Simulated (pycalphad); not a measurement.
Source of the numbers: pycalphad with the COST 507 light-alloy database (1999); pressure 1 atm. The data set is of 1999 and partly superseded. Diffusion is slow at the low end, where real alloys seldom reach equilibrium.

Molar enthalpy of Cu-46.59Y (wt.%) in equilibrium (SER reference):

```
T (K)  H (kJ/mol)        phases
-----  ----------  ------------
2000        43.82        LIQUID
1925        41.13        LIQUID
1850        38.44        LIQUID
1775        35.75        LIQUID
1700        33.06        LIQUID
1625        30.37        LIQUID
1550        27.69        LIQUID
1475        25.02        LIQUID
1400        22.37        LIQUID
1325        19.72        LIQUID
1250        17.13        LIQUID
1175        14.58        LIQUID
1100         0.47  CU2Y_R + CUY
1025        -1.78  CU2Y_R + CUY
950         -4.01  CU2Y_R + CUY
875         -6.20  CU2Y_R + CUY
800         -8.36  CU2Y_R + CUY
725        -10.49  CU2Y_R + CUY
650        -12.58  CU2Y_R + CUY
575        -14.65  CU2Y_R + CUY
500        -16.67  CU2Y_R + CUY
```

Cooling from 1175 K to 1100 K, across the freezing range, releases 14.1 kJ/mol, or 193 J/g. The slope is 34 J/(mol K) in the liquid and 30 J/(mol K) just below the solidus, where it includes any heat of precipitation. Liquidus 1127 K, solidus 1113 K. Changes were sought between steps of 75 K, so a narrower field can be missed.

Database names, with the compositions (at.%) that they take in these runs: CU2Y_R: Cu 67 Y 33; CUY: Cu 50 Y 50.
